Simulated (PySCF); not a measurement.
HCl$_{5}$Si$_{2}$, charge -1, doublet, at a GFN2-xTB geometry (a state made from the parent by changing its charge; the spin is typed, not shown lowest) (in this run its highest filled SCF level lies above zero, so its values depend strongly on the basis, on diffuse functions most of all); PySCF with DF-PBE/STO-3G.

Here is a job for PySCF.
```python
from pyscf import gto, scf, dft

mol = gto.Mole()
mol.atom = '''
    Cl    2.00365584   -1.98281306    0.40230230
    Si    1.45854084   -0.23801100   -0.60294710
    Cl    2.52260769    1.26642495    0.37503303
    Si   -0.71568599    0.11546027    0.13756607
    Cl   -2.36389574    0.39125038    1.63251723
    Cl   -1.19921545    1.84676926   -0.97595558
    Cl   -1.71731132   -1.39710933   -0.94873129
    H     2.42073467   -0.40116737   -1.73248226
'''
mol.basis = 'sto-3g'
mol.charge = -1
mol.spin = 1
mol.verbose = 4
mol.build()

mf = dft.UKS(mol)
mf.xc = 'pbe'
mf = mf.density_fit(auxbasis='def2-universal-jkfit')
mf.kernel()
```

### Question
What does PySCF print? Leave out banner, timings and long lists.

### Answer

```
PySCF version 2.14.0

[INPUT] verbose = 4
[INPUT] num. atoms = 8
[INPUT] num. electrons = 115
[INPUT] charge = -1
[INPUT] spin (= nelec alpha-beta = 2S) = 1
[INPUT] symmetry False subgroup None
[INPUT] Mole.unit = angstrom
[INPUT] Symbol           X                Y                Z      unit          X                Y                Z       unit  Magmom
[INPUT]  1 Cl     2.003655840000  -1.982813060000   0.402302300000 AA    3.786360785485  -3.746973639611   0.760241166283 Bohr   0.0
[INPUT]  2 Si     1.458540840000  -0.238011000000  -0.602947100000 AA    2.756242729093  -0.449775604634  -1.139404886601 Bohr   0.0
[INPUT]  3 Cl     2.522607690000   1.266424950000   0.375033030000 AA    4.767037653822   2.393196312816   0.708709714366 Bohr   0.0
[INPUT]  4 Si    -0.715685990000   0.115460270000   0.137566070000 AA   -1.352450512288   0.218188288568   0.259962196333 Bohr   0.0
[INPUT]  5 Cl    -2.363895740000   0.391250380000   1.632517230000 AA   -4.467115535626   0.739356064332   3.085010458334 Bohr   0.0
[INPUT]  6 Cl    -1.199215450000   1.846769260000  -0.975955580000 AA   -2.266188764847   3.489888116666  -1.844288755941 Bohr   0.0
[INPUT]  7 Cl    -1.717311320000  -1.397109330000  -0.948731290000 AA   -3.245248065415  -2.640153999775  -1.792842303905 Bohr   0.0
[INPUT]  8 H      2.420734670000  -0.401167370000  -1.732482260000 AA    4.574525546539  -0.758096459412  -3.273916987068 Bohr   0.0

nuclear repulsion = 919.054254044999
number of shells = 36
number of NR pGTOs = 192
number of NR cGTOs = 64
basis = sto-3g
ecp = {}

******** <class 'pyscf.df.df_jk.DFUKS'> ********
method = DFUKS
initial guess = minao
damping factor = 0
level_shift factor = 0
DIIS = <class 'pyscf.scf.diis.CDIIS'>
diis_start_cycle = 1
diis_space = 8
diis_damp = 0
SCF conv_tol = 1e-09
SCF conv_tol_grad = None
SCF max_cycles = 50
direct_scf = False
number electrons alpha = 58  beta = 57
XC library pyscf.dft.libxc version 7.1.2
    S. Lehtola, C. Steigemann, M. J. T. Oliveira, and M. A. L. Marques,  SoftwareX 7, 1–5 (2018)
XC functionals = pbe
    J. P. Perdew, K. Burke, and M. Ernzerhof,  Phys. Rev. Lett. 77, 3865 (1996)
    J. P. Perdew, K. Burke, and M. Ernzerhof,  Phys. Rev. Lett. 78, 1396 (1997)
    J. P. Perdew, K. Burke, and M. Ernzerhof,  Phys. Rev. Lett. 77, 3865 (1996)
    J. P. Perdew, K. Burke, and M. Ernzerhof,  Phys. Rev. Lett. 78, 1396 (1997)
radial grids:
    Treutler-Ahlrichs [JCP 102, 346 (1995); DOI:10.1063/1.469408] (M4) radial grids

becke partition: Becke, JCP 88, 2547 (1988); DOI:10.1063/1.454033
pruning grids: <function nwchem_prune>
grids dens level: 3
symmetrized grids: False
atomic radii adjust function: <function treutler_atomic_radii_adjust>
small_rho_cutoff = 0
Set gradient conv threshold to 3.16228e-05
tot grids = 142568
init E= -2846.49850618151

cycle= 1 E= -2847.55080040172  delta_E= -1.05  |g|= 0.363  |ddm|=  2.7
cycle= 2 E= -2847.04775485751  delta_E= 0.503  |g|= 0.825  |ddm|= 2.74
cycle= 3 E= -2847.69092316923  delta_E= -0.643  |g|= 0.075  |ddm|= 2.11
cycle= 4 E= -2847.69678238685  delta_E= -0.00586  |g|= 0.0394  |ddm|= 0.444
cycle= 5 E= -2847.69916965816  delta_E= -0.00239  |g|= 0.0101  |ddm|= 0.169
cycle= 6 E= -2847.69927552269  delta_E= -0.000106  |g|= 0.00179  |ddm|= 0.0296
cycle= 7 E= -2847.69927889458  delta_E= -3.37e-06  |g|= 0.00046  |ddm|= 0.00642
cycle= 8 E= -2847.69927913348  delta_E= -2.39e-07  |g|= 7.51e-05  |ddm|= 0.00148
cycle= 9 E= -2847.69927914135  delta_E= -7.87e-09  |g|= 1.35e-05  |ddm|= 0.000327
cycle= 10 E= -2847.69927914165  delta_E= -2.97e-10  |g|= 4.32e-06  |ddm|= 7.53e-05
Extra cycle  E= -2847.69927914166  delta_E= -1.27e-11  |g|= 3.53e-06  |ddm|= 3.65e-05
converged SCF energy = -2847.69927914166  <S^2> = 0.75213115  2S+1 = 2.00213
```
